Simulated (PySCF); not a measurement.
C₃H₃BrF₂. Atoms are numbered in the order given.

```xyz
9

C     -0.1780    -2.8013     0.0000
C      0.2873    -1.3886     0.0000
F      1.6183    -1.2302     0.0000
C     -0.4957    -0.3025     0.0000
F     -1.8246    -0.4130     0.0000
Br     0.1439     1.4642     0.0000
H      0.2056    -3.3282    -0.8896
H      0.2056    -3.3282     0.8896
H     -1.2739    -2.8496     0.0000
```
Charge 0, spin multiplicity 1.

The structure is a stationary point at B3LYP-D3(BJ)/def2-SVP.

Computed with B3LYP-D3(BJ)/def2-SVP run with PySCF.

Frequencies are harmonic and unscaled.

```tsv
mode	ν (cm⁻¹)	IR (km/mol)	moving atoms (share of kinetic energy)
1	139	3.0	C 37 %, F 37 %, H 18 %
2	170	1.8	F 55 %, Br 23 %, C 17 %
3	171	0.1	H 97 %
4	314	2.4	F 40 %, C 35 %, H 20 %
5	343	0.6	F 54 %, Br 33 %, C 9 %
6	361	0.1	C 66 %, F 28 %
7	486	12.8	C 49 %, F 36 %, H 12 %
8	536	0.0	C 84 %, H 12 %
9	626	9.9	F 66 %, C 24 %
10	925	30.0	C 57 %, H 23 %, F 18 %
11	1038	63.6	C 48 %, H 48 %
12	1046	1.8	H 65 %, C 35 %
13	1216	210.9	C 66 %, F 29 %
14	1303	72.0	C 66 %, H 20 %, F 14 %
15	1405	8.8	H 61 %, C 38 %
16	1445	8.8	H 96 %
17	1449	2.5	H 95 %
18	1787	0.3	C 96 %
19	3032	15.8	H 97 %
20	3099	6.2	H 91 %, C 9 %
21	3164	1.6	H 91 %, C 9 %
```
